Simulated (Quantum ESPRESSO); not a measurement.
Cs$_{2}$LiInBr$_{6}$, space group Fm-3m (No. 225):

```
Cs2InLiBr6
1.0
    0.00000     5.54640     5.54640
    5.54640     0.00000     5.54640
    5.54640     5.54640     0.00000
Cs Li In Br
2 1 1 6
Direct
  0.25000   0.25000   0.25000
  0.75000   0.75000   0.75000
  0.00000   0.00000   0.00000
  0.50000   0.50000   0.50000
  0.25407   0.74593   0.74593
  0.74593   0.25407   0.25407
  0.74593   0.25407   0.74593
  0.25407   0.74593   0.25407
  0.74593   0.74593   0.25407
  0.25407   0.25407   0.74593
```
The cell comes from the Materials Project (a computed structure). It is Cs2LiInBr6 in Fm-3m; whether this form has been observed was not checked. Stability against distortions was not tested.

```json
[
 {"site": "Cs", "Wyckoff letter": "c", "site symmetry": "-43m"},
 {"site": "Li", "Wyckoff letter": "a", "site symmetry": "m-3m"},
 {"site": "In", "Wyckoff letter": "b", "site symmetry": "m-3m"},
 {"site": "Br", "Wyckoff letter": "e", "site symmetry": "4mm"}
]
```

Cores are frozen. Against all-electron runs on small test molecules, this scheme's |Vzz| missed by −5 % on Br.

Question: Where does symmetry force the field gradient to vanish or to be axial, and what does a PBE PAW density (pw.x of a modified build of Quantum ESPRESSO, JTH datasets) with the all-electron reconstruction of Petrilli and co-workers give?

Answer: 
```csv
site,by symmetry,Vzz (a.u.),η_Q
Cs,vanishes (cubic site),0,–
Li,vanishes (cubic site),0,–
In,vanishes (cubic site),0,–
Br,"axial, η = 0 (an axis of order 3 or more)",3.049,0.00
```
